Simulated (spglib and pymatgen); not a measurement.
**La₇Ir₃ in P6₃mc**

Space group P6₃mc (No. 186); a = b = 10.2837 Å, c = 6.4799 Å, α = β = 90.00°, γ = 120.00°

```tsv
atom	site	symmetry	x	y	z
La	2b	3m.	0.3333	0.6667	0.4674
La	6c	.m.	0.1255	0.2510	0.2500
La	6c	.m.	0.5402	0.0803	0.4400
Ir	6c	.m.	0.3777	0.1889	0.1880
```

Task: Do the factor-group analysis of the Γ-point phonons.

Result: Point group 6mm, 20 atoms in the primitive cell, 60 modes. Γ = 7A1 + 3A2 + 7B1 + 3B2 + 10E1 + 10E2. Acoustic: A1 + E1. IR active: 6A1 + 9E1. Raman active: 6A1 + 9E1 + 10E2. Silent: 3A2 + 7B1 + 3B2. (Labels as in phonopy's character tables, standard setting.)

The structure is the DFT-relaxed one (GGA, GGA+U or r2SCAN) of Materials Project entry mp-1105837. (spglib and pymatgen; tolerance 0.01 Å.)
